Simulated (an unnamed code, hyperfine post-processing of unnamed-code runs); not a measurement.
# Fermi-contact shifts in LiZn2CrO4, part 2 of 2

Wanted: contact shifts and dipolar anisotropies of 7Li, 17O and 67Zn in paramagnetic LiZn2CrO4 at 320 K.

DFT, PBEsol+U, plane-wave PAW, default files, collinear spin, scalar-relativistic.

So far. Step 2 (Saturated spin state): Spin density in the ab plane at fractional z = 0.000, with atoms of Cr and O and Li within 0.2 Å of it.

### Step 4. Other levels of theory

Spin transfer to the ligands hangs on how far the functional delocalises the open shell, so other levels show how much the fields depend on it.

Contact fields (T) with all moments parallel; times on 4 threads of Intel Xeon Platinum 8488C (Sapphire Rapids), shared host.

| level | moment (μB) | time | Li | O(1) | O(2) | Zn |
| --- | --- | --- | --- | --- | --- | --- |
| PBEsol +U Cr 3.7 eV | 6.00 | 19 s | 0.165 | 0.113 | -1.49 | 6.62 |
| PBEsol +U Cr 4.5 eV | 6.00 | 27 s | 0.161 | 0.0208 | -1.67 | 6.33 |
| LDA +U Cr 3.7 eV | 6.00 | 19 s | 0.180 | -0.0317 | -1.86 | 7.24 |

### Step 5. Scaling to the paramagnet

The shift is δ = B · g μB (S + 1) / (3 k_B (T − Θ)) with g = 2; at 320 K and Θ = 0 K one tesla gives 3499 ppm. The anisotropy is a sum over point dipoles on the Cr ions, scaled alike; on atoms bound to Cr, spin in their own p shell adds an anisotropy that this leaves out.

| site | nucleus | δ_iso (ppm) | with the calculated Θ | reduced anisotropy (ppm) | asymmetry |
| --- | --- | --- | --- | --- | --- |
| Li | 7Li | 576 | 391 | -1100 | 0.00 |
| O(1) | 17O | 394 | 268 | 2420 | 0.00 |
| O(2) | 17O | -5220 | -3550 | 3990 | 0.04 |
| Zn | 67Zn | 23200 | 15700 | 632 | 0.00 |

The reduced anisotropy is δ_zz − δ_iso, with zz the principal value farthest from δ_iso. The Weiss constant adds its own doubt: exchange couplings from semilocal functionals with a U can miss even their sign, and a Θ lower by 100 K would lower every shift by 24 %.

7Li MAS at 9.4 T (155.6 MHz), 62.5 kHz, 320 K; contact and dipolar shift alone, no orbital or quadrupolar part; lines under 1.5 % of the strongest are left out. Lines of the NMR spectrum (strongest = 100):

| position (ppm) | label | intensity |
| --- | --- | --- |
| -1031.2 | Li -4 | 1.7 |
| -629.4 | Li -3 | 6.6 |
| -227.6 | Li -2 | 32 |
| 174.2 | Li -1 | 38 |
| 576.0 | Li centre | 100 |
| 977.8 | Li +1 | 96 |
| 1379.6 | Li +2 | 14 |
| 1781.4 | Li +3 | 1.8 |

17O MAS at 9.4 T (54.3 MHz), 62.5 kHz, 320 K; contact and dipolar shift alone, no orbital or quadrupolar part; lines under 1.5 % of the strongest are left out. Lines of the NMR spectrum (strongest = 100):

| position (ppm) | label | intensity |
| --- | --- | --- |
| -8677.1 | O(2) -3 | 2.5 |
| -7525.6 | O(2) -2 | 20 |
| -6374.1 | O(2) -1 | 69 |
| -5222.6 | O(2) centre | 40 |
| -4071.2 | O(2) +1 | 19 |
| -2919.7 | O(2) +2 | 28 |
| -1908.9 | O(1) -2 | 4.2 |
| -1768.2 | O(2) +3 | 8.9 |
| -757.4 | O(1) -1 | 47 |
| -616.7 | O(2) +4 | 3.1 |
| 394.0 | O(1) centre | 100 |
| 1545.5 | O(1) +1 | 24 |
| 2697.0 | O(1) +2 | 13 |
| 3848.5 | O(1) +3 | 1.7 |

### Step 6. A run that failed

One trial run was spoilt on purpose (a keyword of another program).

The input, input.yaml:

```yaml
crystal:
  lattice:
    - [8.349124, 0.0, 0.0]
    - [0.0, 4.174562, 0.0]
    - [-2.087281, -2.087281, 4.43677]
  atoms:
    - { symbol: Zn, position: [0.1250043637, 0.7500085026, 0.5000170052] }
    - { symbol: Zn, position: [0.6250043637, 0.7500085026, 0.5000170052] }
    - { symbol: Zn, position: [0.3749956363, 0.2499914974, 0.4999829948] }
    - { symbol: Zn, position: [0.8749956363, 0.2499914974, 0.4999829948] }
    - { symbol: Cr, position: [0.25, 0.5, 0.0], spin: 3.0 }
    - { symbol: Cr, position: [0.75, 0.5, 0.0], spin: 3.0 }
    - { symbol: O, position: [0.3624087168, 0.7248166233, 0.4496332467] }
    - { symbol: O, position: [0.8624087168, 0.7248166233, 0.4496332467] }
    - { symbol: O, position: [0.0, 0.5, 0.0] }
    - { symbol: O, position: [0.5, 0.5, 0.0] }
    - { symbol: O, position: [0.1375912832, 0.2751833767, 0.5503667533] }
    - { symbol: O, position: [0.6375912832, 0.2751833767, 0.5503667533] }
    - { symbol: O, position: [0.25, 0.0, 0.0] }
    - { symbol: O, position: [0.75, 0.0, 0.0] }
    - { symbol: Li, position: [0.0, 0.0, 0.0] }
    - { symbol: Li, position: [0.5, 0.0, 0.0] }
magnetization:
  spin_polarized: true
kpoints:
  mp_grid: { grid: [3, 6, 6] }
  KSPACING: 400
scf:
  lower_state_search: "off"
  occupations: { method: fermi_dirac, width: 0.02 }
  max_iter: 80
hamiltonian:
  xc: pbesol
  hubbard: [{ species: Cr, l: d, u_eff: 3.7 }]
output:
  efg:
    contact_densities: true
    quadrupole_moments_barn: { Zn: 0.122, Cr: -0.15, O: -0.02558, Li: -0.0401 }
  forces: true
```

The run is started by

```sh
dft run input.yaml --threads 4 --pin off --max-ram 8192MiB --backend cpu --events-out ev --progress --plain --runs-dir out
```

Log:

```text
Error: YAML parse error: error: line 27 column 3: unknown field `KSPACING`, expected one of mp_grid, list, band_path, initial_grid, further_shifts
  --> <input>:27:3
   |
25 | kpoints:
26 |   mp_grid: { grid: [3, 6, 6] }
27 |   KSPACING: 400
   |   ^ unknown field `KSPACING`, expected one of mp_grid, list, band_path, initial_grid, further_shifts
28 | scf:
29 |   lower_state_search: "off"
   |
```

The job ended after 0.02 s (4 threads of Intel Xeon Platinum 8488C (Sapphire Rapids), shared host; peak memory 0.028 GiB).

The program refused it. It gives no fields.

### Step 7. What came out

| Property | Result |
| --- | --- |
| spin of Cr | 1.50 |
| Weiss constant, mean field (rough, not used) | -151 K |
| 7Li contact shift at 320 K, Θ = 0 K | 576 ppm |
| 17O contact shift at 320 K, Θ = 0 K | 394, -5220 ppm |
| 67Zn contact shift at 320 K, Θ = 0 K | 23200 ppm |

**Reading.** At 320 K the Cr moments shift 7Li on Li by 576 ppm, 17O on O(1) by 394 ppm, 17O on O(2) by -5220 ppm and 67Zn on Zn by 23200 ppm, scaled with a pure Curie law. No measured Weiss constant is at hand, and the one from single flips is too rough to scale with, so the shifts are given for a pure Curie law; each 30 K of Θ would move them by about 9 %. The flip reverses only 2 of the 4 nearest couplings; if all are alike and farther ones are small, Θ would be near -302 K, and at 320 K every shift would be 0.51 times the value at Θ = 0. The calculated Θ of -151 K would multiply them by 0.68. Over the levels shown that keep the moment, the field at Li runs from 0.161 T (PBEsol +U Cr 4.5 eV) to 0.180 T (LDA +U Cr 3.7 eV); among the sites in the table it changes sign at O(1). On O(1) the levels differ even in sign, so neither size nor sign of that shift is settled. 1 further run of this session (trial settings, or flips that did not finish) is not shown. All this holds only well above the ordering temperature and the strongest exchange, neither of which is computed. The orbital (chemical) shift and the pseudocontact shift from g anisotropy are not included. For anions bound to the magnetic ion the point-dipole anisotropy lacks the spin in their own p orbitals, and their lines are broad and relax fast. On O(1) total and valence fields differ by over a quarter of the total (by up to 1.6 times the total); that core part hangs on the functional and on the program's treatment of the cores, and where it exceeds the total neither size nor sign of the shift is settled. The dipole sum is for a spherical crystallite; bulk susceptibility, which broadens real lines, and quadrupolar couplings are left out.

[Logs are printed without paths, hosts, clocks, repeated set-up lines and the standing remarks that a program may print on its own settings, such as how far it seeks lower states.]

[Hosts, paths, dates, database ids (printed as entryN), source tags and the programs' standing remarks are cut or masked in the printed files.]
